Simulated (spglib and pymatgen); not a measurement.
Space group Pnma (No. 62); a = 9.088 Å, b = 13.204 Å, c = 5.208 Å, α = β = γ = 90.00°

| atom | site | symmetry | x | y | z |
|---|---|---|---|---|---|
| Sr | 4c | .m. | 0.0082 | 0.2500 | 0.9929 |
| Sr | 8d | 1 | 0.1677 | 0.5877 | 0.4773 |
| Ni | 8d | 1 | 0.1595 | 0.1616 | 0.4610 |
| Ni | 4a | -1 | 0.0000 | 0.0000 | 0.0000 |
| N | 4c | .m. | 0.2406 | 0.2500 | 0.6913 |
| N | 8d | 1 | 0.0798 | 0.0773 | 0.2344 |

Question: Which lines does a powder of this crystal give with Co Kα radiation (λ = 1.79026 Å)?

Answer: Simulated powder pattern, Co Kα, λ = 1.79026 Å (kinematic, ideal powder, no thermal factors, no anomalous dispersion; the 30 strongest lines at most, above 1 %, up to 2θ = 90°):

| 2θ (°) | d (Å) | I/Imax (%) | hkl |
|---|---|---|---|
| 24.05 | 4.297 | 3.7 | (210) |
| 30.31 | 3.424 | 5.4 | (201) |
| 32.90 | 3.161 | 13 | (230) |
| 32.99 | 3.153 | 33 | (131) |
| 39.17 | 2.671 | 25 | (240) |
| 39.25 | 2.665 | 61 | (141) |
| 39.98 | 2.619 | 100 | (301) |
| 40.21 | 2.604 | 38 | (002) |
| 46.17 | 2.283 | 6.6 | (250) |
| 46.23 | 2.280 | 16 | (151) |
| 52.64 | 2.019 | 5.1 | (430) |
| 52.89 | 2.010 | 12 | (232) |
| 57.15 | 1.871 | 12 | (440) |
| 57.39 | 1.864 | 21 | (242) |
| 61.84 | 1.742 | 3.9 | (270) |
| 61.89 | 1.741 | 8.5 | (171) |
| 62.63 | 1.722 | 4.2 | (450) |
| 62.85 | 1.717 | 6.3 | (252) |
| 68.09 | 1.599 | 4.9 | (531) |
| 70.54 | 1.550 | 7.0 | (181) |
| 72.02 | 1.523 | 8.8 | (541) |
| 72.17 | 1.520 | 9.3 | (442) |
| 72.44 | 1.515 | 9.2 | (143) |
| 72.46 | 1.515 | 7.4 | (600) |
| 72.93 | 1.506 | 14 | (303) |
| 76.37 | 1.448 | 4.1 | (272) |
| 79.81 | 1.395 | 4.2 | (191) |
| 84.39 | 1.333 | 4.9 | (282) |
| 86.27 | 1.309 | 11 | (602) |
| 86.87 | 1.302 | 4.2 | (004) |

Structure: Materials Project mp-21524, relaxed with DFT. Worked out with spglib and pymatgen to 0.01 Å.
